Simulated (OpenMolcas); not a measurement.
System: [TaF6]2-, a model complex in vacuum: octahedral, Ta–F 1.92 Å; shape imposed, not necessarily the one it adopts.

```xyz
7

Ta     0.0000     0.0000     0.0000
F      1.9150     0.0000     0.0000
F     -1.9150     0.0000     0.0000
F      0.0000     1.9150     0.0000
F      0.0000    -1.9150     0.0000
F      0.0000     0.0000     1.9150
F      0.0000     0.0000    -1.9150
```

Total charge -2.

### Question
Write the OpenMolcas input for a CASSCF on the 5d orbitals of Ta, averaged over all states of the highest spin that this space holds, in ANO-RCC-VDZP with RICD, no symmetry, and integrals for a later spin-orbit step. Starting orbitals come from a file.

### Answer
Ta4+ has 1 active electrons in 5 orbitals; the highest spin is the doublet, with 5 states.

```
&GATEWAY
Coord
7
Angstrom
Ta     0.000000     0.000000     0.000000
F      1.915000     0.000000     0.000000
F     -1.915000     0.000000     0.000000
F      0.000000     1.915000     0.000000
F      0.000000    -1.915000     0.000000
F      0.000000     0.000000     1.915000
F      0.000000     0.000000    -1.915000
Basis = ANO-RCC-VDZP
Group = NoSym
NoMove
RICD
AMFI
AngMom = 0.0 0.0 0.0
&SEWARD
* start.h5: active orbitals start as Ta1 5d, inactive ones as the lowest guess orbitals orthogonal to them
&RASSCF
FileOrb = start.h5
Spin = 2
NActEl = 1 0 0
Inactive = 64
RAS2 = 5
CIRoot = 5 5 1
Iter = 200 100
OrbListing = nothing
PrWf = 0.1
```

This input converged in 14 iterations.
